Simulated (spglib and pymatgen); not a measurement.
This cell was written in a non-standard basis with a shifted origin.

```xyz
16
Lattice="9.0022 0.0000 -6.3264 4.5011 7.7961 0.0000 9.0022 0.0000 0.0000" Properties=species:S:1:pos:R:3 pbc="T T T"
Sb     9.9531     7.7951    -3.5246
Sb     6.4666     7.7951    -0.3614
Sb    13.7255     4.7757    -3.5246
Sb     6.4666     1.7562    -0.3614
Sb    11.6964     4.7757    -0.3614
Sb     9.9531     1.7562    -3.5246
Tb    12.7111     7.3744    -1.9430
Tb    16.0952     6.7102    -3.5246
Tb     9.3268     2.8411    -0.3614
Tb     9.3268     6.7102    -0.3614
Tb    10.4437     4.7757    -3.5246
Tb    12.7110     2.1770    -1.9430
Tb     5.9761     4.7757    -0.3614
Tb     7.0930     2.8411    -3.5246
Tb    12.7111     7.3744    -5.1063
Tb    12.7110     2.1770    -5.1063
```

Q: Reduce this cell to its standard setting and name the space group.

A: Hexagonal, point group 6/mmm, Pearson symbol hP16; the primitive cell holds 16 atoms. Sites, in one of the equivalent choices of origin:

Space group P6₃/mcm (No. 193); a = b = 9.0022 Å, c = 6.3264 Å, α = β = 90.00°, γ = 120.00°

```tsv
atom	site	symmetry	x	y	z
Tb	6g	m2m	0.2481	0.2481	0.7500
Tb	4d	3.2	0.3333	0.6667	0.0000
Sb	6g	m2m	0.3873	0.3873	0.2500
```

Structure: Materials Project mp-16230, relaxed with DFT. By spglib and pymatgen, symprec 0.01 Å.
